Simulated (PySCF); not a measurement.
Gas-phase reaction: C₂H₃Cl + HCl → 2 CH₂Cl

Energies from PySCF, thermal terms from the rigid-rotor harmonic-oscillator model, ideal gas at 1 bar. † marks an energy on the PBE0/def2-TZVP geometry and frequencies; other levels use their own. MP2 and CCSD(T) freeze the core. 6-31G* has spherical d functions here. Open shells (unrestricted): CH₂Cl (multiplicity 2); the rest are closed-shell singlets. B3LYP is the form with VWN-RPA correlation. CH₂Cl: computed as isolated molecules; such fragments, hydroxides, amides, oligomers or adducts are transient or little studied in the gas. MP2 isn't extrapolated to the basis-set limit; its ΔH°(298 K) is 313.5 kJ in def2-SVP and 313.0 kJ in def2-TZVPP. CCSD(T) isn't extrapolated to the basis-set limit; its ΔH°(298 K) is 302.4 kJ in def2-SVP and 297.1 kJ in def2-TZVPP. The harmonic model lacks anharmonicity and excited electronic states, which grow with temperature; levels with a mode under 35 cm⁻¹ are left out. Warning, point group unlike the PBE0 one: CH₂Cl (B3LYP/6-31G*).

```tsv
level	ΔE electronic, kJ	ΔH°(298 K), kJ	ΔS°(298 K), J/K	ΔG°(1800 K), kJ
B3LYP/6-31G*	274	267	61	152
B3LYP/def2-TZVP†	283	276	43	194
CCSD(T)/def2-TZVPP†	305	297	43	215
MP2/def2-SVP†	321	313	43	232
PBE0/def2-QZVP†	277	269	43	187
PBE0/def2-SVP†	283	276	43	194
r2SCAN/def2-TZVP†	262	254	43	173
LDA/def2-TZVP†	318	311	43	229
```
ΔH° is lowest at r2SCAN/def2-TZVP† and highest at MP2/def2-SVP†. No reference value is set beside these.
